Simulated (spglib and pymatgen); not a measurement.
```
CELL_PARAMETERS angstrom
      5.24303     0.00000     0.00000
      0.00000     5.05385     5.04094
      0.00000    -5.05385     5.04094
ATOMIC_POSITIONS crystal
  K  0.00000 0.68591 0.68591
  K  0.00000 0.18083 0.80391
  K  0.00000 0.80391 0.18083
  K  0.50000 0.99096 0.49080
  K  0.50000 0.49080 0.99096
  K  0.00000 0.30651 0.30651
  Cl 0.50000 0.98786 0.98786
  Cl 0.50000 0.49634 0.49634
  O  0.00000 0.49090 0.99370
  O  0.00000 0.99370 0.49090
```

Question: Compute the reciprocal basis b1, b2, b3 (a_i·b_j = 2π δ_ij).

Answer: rows in 1/Å:
```
 1.1984   0.0000   0.0000
 0.0000   0.6216   0.6232
 0.0000  -0.6216   0.6232
```

Zone volume 0.9285 Å⁻³.

Question: How many irreducible k-points remain of a Γ-centred 4×3×3 mesh, with time reversal?

Answer: 12 of 36.

Structure: Materials Project mp-673798, relaxed with DFT. Analysis: spglib and pymatgen, 0.01 Å.
